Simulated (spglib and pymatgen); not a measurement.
Film: Mg(AlH4)2, P-3m1 (No. 164), a = b = 5.2327 Å, c = 6.0425 Å, α = β = 90.00°, γ = 120.00°.

Substrate: TiO2, P4₂/mnm (No. 136), a = b = 4.5998 Å, c = 2.9592 Å, α = β = γ = 90.00°; face (100).

Task: Find a small coincidence cell for low-index faces of Mg(AlH4)2 on TiO2 (100), and its misfit.

Result: This is not unique; one that fits is lattice matching after Zur and McGill, cells up to 250 Å², about 3 % in length and 1 % in angle, strain as put on the film; geometry alone, chemistry at the interface ignored.

```csv
film face,film meshes,substrate meshes,area (Å²),side 1 (Å),side 2 (Å),angle (°),strain 1 (%),strain 2 (%)
(001),7,12,163.3,9.20,18.34,75.5,+1.5,-2.8
(100),6,14,190.6,5.92,32.20,90.0,-2.1,+2.6
(110),1,4,54.4,5.92,9.20,90.0,-2.1,+1.5
(012),4,16,217.8,11.84,18.64,80.9,-2.1,-2.5
```

TiO2: The structure is the DFT-relaxed one (GGA, GGA+U or r2SCAN) of Materials Project entry mp-2657.

The structure is the DFT-relaxed one (GGA, GGA+U or r2SCAN) of Materials Project entry mp-23709. By spglib and pymatgen, symprec 0.01 Å.
